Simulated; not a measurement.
# Formation energy and levels of the substitutional impurity N_S in CsLaS2 (R-3m), part 2 of 2

Aim: at which Fermi levels does N_S in CsLaS2 (R-3m) change its charge? The model is a cell of 24 host atoms with 1 S taken out and 1 N put in.

Place-levels on PBEsol runs: charge-transition levels and formation energies with image-charge correction and potential alignment at the atomic sites; PAW set soft_1.

So far. Step 4 (Levels against the band edges, PBEsol, k-mesh 1x1x1 …): Under PBEsol the gap is 2.33 eV, (0/−1) 0.49 eV; the stage before (PBEsol, at other k-points) gave a gap of 2.34 eV and levels within 0.06 eV of these. Step 5 (place-levels, PBEsol, k-mesh 1x1x1 zone corner): Under PBEsol the gap is 2.35 eV, (0/−1) 0.38 eV; the stage before (PBEsol, at other k-points) gave a gap of 2.33 eV and levels within 0.11 eV of these.

## 6. Placing the levels, PBEsol, k-mesh 2x2x2 Gamma

The energy is taken again at a 2×2×2 Γ-centred mesh, on the same structure.

Contents of qm1.s2/input.yaml:

```yaml
crystal:
  checkpoint: "../qm1.relax.run"
  host: checkpoint
total_charge: -1
basis:
  ecutwfc: 420
  xc_grid: 2
hamiltonian:
  xc: pbesol
  pseudopotentials: { kind: paw, paw: { folder: soft_1 }, xc_functional: pbe }
kpoints:
  mp_grid: { grid: [2, 2, 2] }
scf:
  occupations: { method: fermi_dirac, width: 0.01 }
  max_iter: 80
output:
  forces: true
  eigenvalues: true
  charged_corrections:
    epsilon: [5.24, 5.24, 4.4]
    static_epsilon: [14.97, 14.97, 9.81]
    defect_position: [0.385257, 0.590172, 0.688456]
checkpoint:
  read: "../qm1.relax.run"
  write: "../qm1.s2.run"
  compress: false
  write_wavefunctions: false
  write_every: 100000
```

Elapsed: 12 s, on 8 threads of Arm Neoverse V1, shared host; peak memory 3.8 GiB; 85 s of CPU time.

Contents of levels.s2.yaml:

```yaml
host:
  run: host.s2.run
states: [qm1.s2.run, q0_M1.s2.run]
geometry_from:
  qm1.s2.run: qm1.relax.run
  q0_M1.s2.run: q0_M1.relax.run
  host.s2.run: host.relax.run
chemical_potentials:
  S:
    energy: -884.879195
    dataset: "<sha256 of the dataset>"
  "N":
    energy: -378.476431
    dataset: "<sha256 of the dataset>"
```

Launch:

```console
$ dft place-levels levels.s2.yaml -- --threads 8 --pin off --max-ram 15073MiB
```

Numbers of over 12 decimals in the logs are rounded to 6 here.

Output:

```text
(0/-1) 0.417 eV above the valence edge, 1.927 eV under the conduction edge
formation energy of charge 0: +3.997 eV with the Fermi level at the valence edge
formation energy of charge -1: +4.414 eV with the Fermi level at the valence edge
  edges by pbesol, gap 2.344 eV; the host is sampled to repeats of 16.61 Å
[... the lines on each state left out ...]
```

Elapsed: 0.12 s, on 8 threads.

Under PBEsol the gap is 2.34 eV, (0/−1) 0.42 eV; the stage before (PBEsol, at other k-points) gave a gap of 2.35 eV and levels within 0.04 eV of these.

## 7. Placing the levels, PBEsol, k-mesh 2x2x2 shifted

The energy is taken again at a 2×2×2 shifted mesh, on the same structure.

qm1.s3/input.yaml, as its differences from qm1.s2/input.yaml of step 6:

```diff
@@ -11,3 +11,3 @@
 kpoints:
-  mp_grid: { grid: [2, 2, 2] }
+  mp_grid: { grid: [2, 2, 2], shift: [0.5, 0.5, 0.5] }
 scf:
@@ -24,3 +24,3 @@
   read: "../qm1.relax.run"
-  write: "../qm1.s2.run"
+  write: "../qm1.s3.run"
   compress: false
```

It took 14 s on 8 threads; peak memory 2 GiB; 1.8 min of CPU time.

Contents of levels.s3.yaml:

```yaml
host:
  run: host.s3.run
states: [qm1.s3.run, q0_M1.s3.run]
geometry_from:
  qm1.s3.run: qm1.relax.run
  q0_M1.s3.run: q0_M1.relax.run
  host.s3.run: host.relax.run
chemical_potentials:
  S:
    energy: -884.879195
    dataset: "<sha256 of the dataset>"
  "N":
    energy: -378.476431
    dataset: "<sha256 of the dataset>"
```

Launch:

```console
$ dft place-levels levels.s3.yaml -- --threads 8 --pin off --max-ram 15073MiB
```

Output:

```text
(0/-1) 0.413 eV above the valence edge, 1.933 eV under the conduction edge
formation energy of charge 0: +4.009 eV with the Fermi level at the valence edge
formation energy of charge -1: +4.423 eV with the Fermi level at the valence edge
  edges by pbesol, gap 2.346 eV; the host is sampled to repeats of 20.56 Å
[... the lines on each state left out ...]
```

The job ended after 0.12 s (8 threads).

Under PBEsol the gap is 2.35 eV, (0/−1) 0.41 eV; the stage before (PBEsol, at other k-points) gave a gap of 2.34 eV and levels within 0.00 eV of these.

## 8. Placing the levels, PBEsol, k-mesh 3x3x3 Gamma

The energy is taken again at a 3×3×3 Γ-centred mesh, on the same structure.

qm1.s4/input.yaml, as its differences from qm1.s3/input.yaml of step 7:

```diff
@@ -11,3 +11,3 @@
 kpoints:
-  mp_grid: { grid: [2, 2, 2], shift: [0.5, 0.5, 0.5] }
+  mp_grid: { grid: [3, 3, 3] }
 scf:
@@ -24,3 +24,3 @@
   read: "../qm1.relax.run"
-  write: "../qm1.s3.run"
+  write: "../qm1.s4.run"
   compress: false
```

Run time: 43 s. Hardware: 8 threads; peak memory 3.8 GiB.

Contents of levels.s4.yaml:

```yaml
host:
  run: host.s4.run
states: [qm1.s4.run, q0_M1.s4.run]
geometry_from:
  qm1.s4.run: qm1.relax.run
  q0_M1.s4.run: q0_M1.relax.run
  host.s4.run: host.relax.run
chemical_potentials:
  S:
    energy: -884.879195
    dataset: "<sha256 of the dataset>"
  "N":
    energy: -378.476431
    dataset: "<sha256 of the dataset>"
```

Launch:

```console
$ dft place-levels levels.s4.yaml -- --threads 8 --pin off --max-ram 15073MiB
```

Output:

```text
(0/-1) 0.415 eV above the valence edge, 1.930 eV under the conduction edge
formation energy of charge 0: +4.004 eV with the Fermi level at the valence edge
formation energy of charge -1: +4.419 eV with the Fermi level at the valence edge
  edges by pbesol, gap 2.345 eV; the host is sampled to repeats of 24.91 Å
[... the lines on each state left out ...]
```

It took 0.14 s on 8 threads.

Under PBEsol the gap is 2.35 eV, (0/−1) 0.41 eV; the stage before (PBEsol, at other k-points) gave a gap of 2.35 eV and levels within 0.00 eV of these.

## 9. Cost and result

Levels between neighbouring charges, in eV above each run's own valence top:

|  | gap (eV) | (0/−1) | CPU time a state at this stage (restarts are quicker than cold starts) |
| --- | --- | --- | --- |
| PBEsol, (¼, ¼, ¼) | 2.34 | 0.43 | 36 s |
| k-mesh 1x1x1 Gamma | 2.33 | 0.49 | 25 s |
| k-mesh 1x1x1 zone corner | 2.35 | 0.38 | 25 s |
| k-mesh 2x2x2 Gamma | 2.34 | 0.42 | 2.5 min |
| k-mesh 2x2x2 shifted | 2.35 | 0.41 | 2.9 min |
| k-mesh 3x3x3 Gamma | 2.35 | 0.41 | 9.5 min |

Cost of the single points in the series (mean over the states), on Arm Neoverse V1, shared host:

| setting | threads | wall time | peak memory (GiB) | SCF cycles | plane waves |
| --- | --- | --- | --- | --- | --- |
| k-mesh 1x1x1 Gamma | 8 | 3.7 s | 1.1 | 9 | 14809 |
| k-mesh 1x1x1 zone corner | 8 | 3.8 s | 1.4 | 9 | 14809 |
| k-mesh 2x2x2 Gamma | 8 | 20 s | 4.2 | 8 | 14809 |
| k-mesh 2x2x2 shifted | 8 | 23 s | 3.4 | 8 | 14809 |
| k-mesh 3x3x3 Gamma | 8 | 73 s | 4.5 | 8 | 14809 |

## 10. Results

```json
{
  "gap of the host": "2.34 eV (PBEsol)",
  "level (0/minus 1)": "0.43 eV above the valence top",
  "lowest of the charges placed, just above the valence top (0.02 eV)": "0",
  "lowest of the charges placed, just below the conduction bottom (0.02 eV)": "−1",
  "lowest formation energy at mid-gap of the charges run, elemental references": "3.26 eV"
}
```

Of the charges placed (−1 and 0), the lowest changes at 0.43 eV (0/−1) above the valence top, in a gap of 2.34 eV. Charges above 0 and below −1 were not placed, so these runs say nothing of levels that involve them. States placed: 0 at 1 μB; −1 at 0 μB. Other spin states or structures, where not listed, weren't placed. Against the last setting (k-mesh 3x3x3 Gamma) the levels differ by up to 0.08 eV at k-mesh 1x1x1 Gamma, 0.03 eV at k-mesh 1x1x1 zone corner, 0.00 eV at k-mesh 2x2x2 Gamma, 0.00 eV at k-mesh 2x2x2 shifted; coarse members of the series are not the defect's levels. N is taken at its element; compounds, which aren't counted here, bound the chemical potentials and would shift these formation energies. The program doubts the alignment of potentials for at least one state, a sign that the cell is small. Limits: one k-point off the zone centre stands for the whole zone; the images are only 8.3 Å apart; PBEsol makes the gap too small and tends to spread out bound carriers; where a gas molecule sets a chemical potential or the host's formation energy, its binding is uncorrected; spin–orbit coupling, which can matter with heavy atoms, is left out.

[Logs are printed without paths, hosts, clocks, repeated set-up lines and the standing remarks that a program may print on its own settings, such as how far it seeks lower states.]

[Hosts, paths, dates, database ids (printed as entryN), source tags and the programs' standing remarks are cut or masked in the printed files.]

[Where a table of states has a column of steps, it counts the stored structures, which are thinned; the runs took as many ionic steps or more.]

[A defect's name tells the site on which it was built; relaxed atoms can leave that site.]

[For some hosts the program warned that the k-mesh of the response run may be too coarse for force constants and the static dielectric constant; such warnings are not shown here.]
